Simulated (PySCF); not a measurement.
Gas-phase reaction: SnH2F2 = SnH2 + F2

Method: PySCF energies plus ideal-gas RRHO corrections (1 bar). † marks an energy on the PBE0/def2-TZVP geometry and frequencies; other levels use their own. All species are closed-shell singlets. Sn: scalar-relativistic def2 core potential, no spin-orbit coupling. SnH2F2, SnH2: computed as isolated molecules; such fragments, hydroxides, amides, oligomers or adducts are transient or little studied in the gas.

ωB97X-V/def2-TZVP† gives ΔH°(298 K) = 724 kJ.

Question: What do PBE/def2-SVP, r2SCAN/def2-TZVP†, PBE0/def2-TZVP give?

Answer: PBE/def2-SVP: 644 kJ; r2SCAN/def2-TZVP†: 720 kJ; PBE0/def2-TZVP: 705 kJ. For scale, ΔH°(298 K) is 724 kJ at this level, 713 kJ at ωB97M-V/def2-TZVP†, and runs from 448 to 754 kJ over the 18 levels computed.
